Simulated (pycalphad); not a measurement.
CALPHAD calculation (pycalphad, COST 507 light-alloy database (1999)), 1 atm. The data set is of 1999 and partly superseded.

Question: How does the equilibrium phase assembly of Li-51.42Al (wt.%) change on cooling from 1327 °C to 77 °C?

Answer: 
```tsv
T (°C)	phases above	phases below
508.2	liquid	AL2LI3 + liquid
334.4	AL2LI3 + liquid	AL4LI9 + liquid
174.8	AL4LI9 + liquid	AL4LI9 + bcc
```
Changes were sought between steps of 50 K, so a narrower field can be missed.

Database names, with the compositions (at.%) that they take in these runs: AL2LI3: Li 60 Al 40; AL4LI9: Li 69 Al 31.
